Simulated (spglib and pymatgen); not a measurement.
LaGePt: a form to analyse

A powder of LaGePt is tetragonal.

Simulated powder pattern, Cu Kα, λ = 1.54184 Å (kinematic, ideal powder, no thermal factors, no anomalous dispersion; the 18 strongest lines at most, above 1 %, up to 2θ = 90°):

```json
[
 {"2θ (°)": "21.59", "I/Imax (%)": "21"},
 {"2θ (°)": "23.59", "I/Imax (%)": "5.8"},
 {"2θ (°)": "27.37", "I/Imax (%)": "29"},
 {"2θ (°)": "31.87", "I/Imax (%)": "100"},
 {"2θ (°)": "36.44", "I/Imax (%)": "59"},
 {"2θ (°)": "42.24", "I/Imax (%)": "46"},
 {"2θ (°)": "46.99", "I/Imax (%)": "8.0"},
 {"2θ (°)": "47.23", "I/Imax (%)": "28"},
 {"2θ (°)": "47.91", "I/Imax (%)": "5.7"},
 {"2θ (°)": "51.06", "I/Imax (%)": "11"},
 {"2θ (°)": "56.99", "I/Imax (%)": "32"},
 {"2θ (°)": "61.26", "I/Imax (%)": "15"},
 {"2θ (°)": "65.20", "I/Imax (%)": "22"},
 {"2θ (°)": "69.65", "I/Imax (%)": "11"},
 {"2θ (°)": "70.73", "I/Imax (%)": "20"},
 {"2θ (°)": "73.43", "I/Imax (%)": "7.7"},
 {"2θ (°)": "80.80", "I/Imax (%)": "6.0"},
 {"2θ (°)": "88.53", "I/Imax (%)": "9.9"}
]
```

Problem. Index the lines and give the lattice centring and cell parameters.

Solution. Centring I, a = b = 4.2794 Å, c = 15.0827 Å, α = β = γ = 90.00°. Lines: 21.59° (101), 23.59° (004), 27.37° (103), 31.87° (112), 36.44° (105), 42.24° (200), 46.99° (116), 47.23° (107), 47.91° (211), 51.06° (213), 56.99° (215), 61.26° (220), 65.20° (217), 69.65° (1 1 10), 70.73° (312), 73.43° (305), 80.80° (307), 88.53° (325). The structure behind the pattern has space group I4₁md (No. 109); the lines alone need not fix it.

The structure is the DFT-relaxed one (GGA, GGA+U or r2SCAN) of Materials Project entry mp-1077797. (spglib and pymatgen; tolerance 0.01 Å.)
